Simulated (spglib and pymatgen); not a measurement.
An unreduced description of a crystal follows.

```cif
data_Ag2Nd6S14Si2
_chemical_formula_sum 'Ag2 Nd6 S14 Si2'
_space_group_name_H-M_alt 'P 1'
_space_group_IT_number 1
_cell_length_a 10.32160
_cell_length_b 11.81927
_cell_length_c 5.75845
_cell_angle_alpha 60.843
_cell_angle_beta 90.000
_cell_angle_gamma 64.110
loop_
_space_group_symop_operation_xyz
  'x, y, z'
loop_
_atom_site_label
_atom_site_type_symbol
_atom_site_fract_x
_atom_site_fract_y
_atom_site_fract_z
_atom_site_occupancy
Ag1 Ag 0.54852 0.32419 0.59687 1
Ag2 Ag 0.54852 0.32419 0.09687 1
Nd1 Nd 0.31149 0.68386 0.69485 1
Nd2 Nd 0.67116 0.56122 0.31749 1
Nd3 Nd 0.18885 0.44683 0.43188 1
Nd4 Nd 0.42588 0.08716 0.29155 1
Nd5 Nd 0.90819 0.20155 0.17716 1
Nd6 Nd 0.78555 0.96452 0.91419 1
S1 S 0.21519 0.99086 0.16299 1
S2 S 0.28135 0.41429 0.97975 1
S3 S 0.72559 0.05702 0.33702 1
S4 S 0.07329 0.91557 0.72953 1
S5 S 0.43237 0.84896 0.79614 1
S6 S 0.81569 0.23409 0.65995 1
S7 S 0.37145 0.59136 0.30268 1
S8 S 0.02375 0.73281 0.41229 1
S9 S 0.63862 0.50126 0.89278 1
S10 S 0.95714 0.44034 0.70476 1
S11 S 0.88185 0.65753 0.99632 1
S12 S 0.45842 0.14712 0.74692 1
S13 S 0.13990 0.20804 0.43706 1
S14 S 0.66467 0.79942 0.34568 1
Si1 Si 0.21519 0.99086 0.79825 1
Si2 Si 0.88185 0.65753 0.63158 1
```

Problem. Find the space group, the conventional cell and the occupied Wyckoff positions.

Solution. Hexagonal, point group 6, Pearson symbol hP24; the primitive cell holds 24 atoms. Sites, in one of the equivalent choices of origin:

Space group P6₃ (No. 173); a = b = 10.3216 Å, c = 5.7584 Å, α = β = 90.00°, γ = 120.00°

```json
[
 {"atom": "Nd", "site": "6c", "symmetry": "1", "x": "0.1226", "y": "0.3597", "z": "0.2503"},
 {"atom": "Si", "site": "2b", "symmetry": "3..", "x": "0.6667", "y": "0.3333", "z": "0.1607"},
 {"atom": "Ag", "site": "2a", "symmetry": "3..", "x": "0.0000", "y": "0.0000", "z": "0.2926"},
 {"atom": "S", "site": "2b", "symmetry": "3..", "x": "0.3333", "y": "0.6667", "z": "0.0254"},
 {"atom": "S", "site": "6c", "symmetry": "1", "x": "0.5248", "y": "0.1162", "z": "0.0167"},
 {"atom": "S", "site": "6c", "symmetry": "1", "x": "0.2672", "y": "0.1771", "z": "0.2656"}
]
```

Structure: Materials Project mp-864666, relaxed with DFT. Worked out with spglib and pymatgen to 0.01 Å.
